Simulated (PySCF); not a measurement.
Gas-phase reaction: (CH3)3SiOH + 2 CO ⇌ CH3Si(OH)3 + 2 C2H2 (acetylene)

Computed with PySCF and rigid-rotor harmonic-oscillator thermochemistry at 1 bar. † marks an energy on the PBE0/def2-TZVP geometry and frequencies; other levels use their own. MP2 freezes the core. 6-31G* has spherical d functions here. All species are closed-shell singlets. B3LYP is the form with VWN-RPA correlation. No R ln 2 is added for the mirror-image form of CH3Si(OH)3. CH3Si(OH)3: computed as isolated molecules; such fragments, hydroxides, amides, oligomers or adducts are transient or little studied in the gas. MP2 isn't extrapolated to the basis-set limit; its ΔH°(298 K) is 193.8 kJ in def2-SVP and 108.9 kJ in def2-TZVPP. The harmonic model lacks anharmonicity and excited electronic states, which grow with temperature; levels with a mode under 35 cm⁻¹ are left out. Internal rotation in (CH3)3SiOH, CH3Si(OH)3 is treated as a harmonic vibration of one conformer, which makes the entropy rough.

| level | ΔE electronic, kJ | ΔH°(298 K), kJ | ΔS°(298 K), J/K | ΔG°(600 K), kJ |
|---|---|---|---|---|
| B3LYP/6-31G* | 202 | 196 | -8 | 199 |
| BLYP/def2-TZVP† | 117 | 115 | -14 | 122 |
| HF/6-31G* | 263 | 261 | -17 | 270 |
| M06-2X/def2-TZVP† | 112 | 110 | -14 | 117 |
| MP2/def2-SVP† | 196 | 194 | -14 | 200 |
| MP2/def2-TZVPP† | 111 | 109 | -14 | 115 |
| PBE0/def2-TZVP | 135 | 133 | -14 | 139 |
| r2SCAN/def2-TZVP† | 122 | 120 | -14 | 126 |
| ωB97X-V/def2-TZVP† | 161 | 159 | -14 | 166 |
ΔH° is lowest at MP2/def2-TZVPP† and highest at HF/6-31G*. No reference value is set beside these.
